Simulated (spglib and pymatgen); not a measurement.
```cif
data_Br12Mo4O4
_chemical_formula_sum 'Mo4 Br12 O4'
_space_group_name_H-M_alt 'P21/c'
_space_group_IT_number 14
_space_group_name_Hall '-P 2ybc'
_cell_length_a 3.92434
_cell_length_b 11.74338
_cell_length_c 12.34518
_cell_angle_alpha 90.000
_cell_angle_beta 108.035
_cell_angle_gamma 90.000
loop_
_atom_site_label
_atom_site_type_symbol
_atom_site_symmetry_multiplicity
_atom_site_Wyckoff_symbol
_atom_site_fract_x
_atom_site_fract_y
_atom_site_fract_z
_atom_site_occupancy
Mo1 Mo 4 e 0.20309 0.61670 0.61670 1
Br1 Br 4 e 0.68260 0.39314 0.17810 1
Br2 Br 4 e 0.10630 0.67825 0.10686 1
Br3 Br 4 e 0.10200 0.10527 0.10546 1
O1 O 4 e 0.37040 0.38992 0.39007 1
```

Question: How many optical modes are there at Γ, of which symmetry, and which show in IR and Raman spectra?

Answer: Point group 2/m, 20 atoms in the primitive cell, 60 modes. Γ = 15Ag + 15Bg + 15Au + 15Bu. Acoustic: Au + 2Bu. IR active: 14Au + 13Bu. Raman active: 15Ag + 15Bg. Silent: none. (Labels as in phonopy's character tables, standard setting.)

Question: Which tensor components does the point group allow?

Answer: 
```
Property                                                                                                    Result
------------------------  ----------------------------------------------------------------------------------------
Point group                                                                                                    2/m
Centre of inversion                                                                                            yes
Chiral (Sohncke) group                                                                                          no
Spontaneous polarisation                                                                                 forbidden
Dielectric tensor                                                       4 independent; non-zero ε11, ε22, ε33, ε13
Piezoelectric tensor                                                                                      all zero
Elastic tensor            13 independent; non-zero C11, C12, C13, C15, C22, C23, C25, C33, C35, C44, C46, C55, C66
```

(Cartesian frame: b along y, a along x; Voigt indices.)

Coordinates from mp-1221539 of the Materials Project (computed, not measured). (spglib and pymatgen; tolerance 0.01 Å.)
